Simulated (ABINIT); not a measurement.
**Convergence study of shifted k-point meshes for LiH (I4mm, 2 atoms in the cell)**

```
LiH
1.0
    0.00000     2.05020     2.05020
    2.05020     0.00000     2.05020
    2.05020     2.05020     0.00000
Li H
1 1
Direct
  0.01219   0.01219   0.98781
  0.50000   0.50000   0.50000
```

Method: PBE, norm-conserving pseudopotentials (PseudoDojo nc-sr-05 PBE standard) (plane waves; ABINIT 10.0.3).

Base settings: pseudos = [Li.upf, H.upf]; ecut = 74 Ry; ixc = 11; occopt = 3; tsmear = 0.05 eV; ngkpt = 8 8 8; nshiftk = 1; shiftk = 0 0 0; potentials = PseudoDojo nc-sr-05 PBE standard; nband = 7.

In this ladder: shiftk = 0.5 0.5 0.5.

Shifted meshes do not hold Γ, so a gap read on them misses any band edge there.

Only quantities that move along the ladder and can be compared are tabulated.

The count of work is k-points × plane waves × bands × iterations; it is no time. 

The starting cell has typed, rounded lattice constants, without a prior relaxation at this level. Its lattice was rescaled by up to half a per cent. One atom was moved a little off its site on purpose.

| ngkpt | free energy less the last step's (meV/atom) | pressure (GPa) | largest difference of a force vector from the last step's (eV/Å) | gap on the mesh (eV) | count of work / last |
|---|---|---|---|---|---|
| 2 2 2 | -44.16 | -3.62 | 0.015 | 6.941 | 0.00082 |
| 3 3 3 | -8.60 | -2.59 | 0.005 | 5.661 | 0.0027 |
| 4 4 4 | -2.20 | -2.35 | 0.002 | 4.768 | 0.0055 |
| 5 5 5 | -0.65 | -2.27 | 0.001 | 4.245 | 0.011 |
| 6 6 6 | -0.21 | -2.25 | 0.000 | 3.921 | 0.017 |
| 7 7 7 | -0.07 | -2.24 | 0.000 | 3.709 | 0.028 |
| 8 8 8 | -0.03 | -2.23 | 0.000 | 3.564 | 0.040 |
| 9 9 9 | -0.01 | -2.23 | 0.000 | 3.461 | 0.057 |
| 10 10 10 | 0.00 | -2.23 | 0.000 | 3.384 | 0.076 |
| 11 11 11 | 0.00 | -2.23 | 0.000 | 3.327 | 0.10 |
| 12 12 12 | 0.00 | -2.23 | 0.000 | 3.282 | 0.13 |
| 13 13 13 | 0.00 | -2.23 | 0.000 | 3.247 | 0.17 |
| 15 15 15 | 0.00 | -2.23 | 0.000 | 3.196 | 0.25 |
| 16 16 16 | 0.00 | -2.23 | 0.000 | 3.177 | 0.30 |
| 18 18 18 | 0.00 | -2.23 | 0.000 | 3.148 | 0.43 |
| 20 20 20 | 0.00 | -2.23 | 0.000 | 3.127 | 0.58 |
| 24 24 24 | 0.00 | -2.23 | 0.000 | 3.099 | 1.0 |

Coarsest ngkpt that holds the pressure within 0.2 GPa of the last step, with all finer ones: 4 4 4, at 0.0055 of the last step's count of work; the step before is off by 0.36 GPa.

Coarsest ngkpt that holds the forces within 0.01 eV/Å of the last step, with all finer ones: 3 3 3, at 0.0027 of the last step's count of work; the step before is off by 0.015 eV/Å.
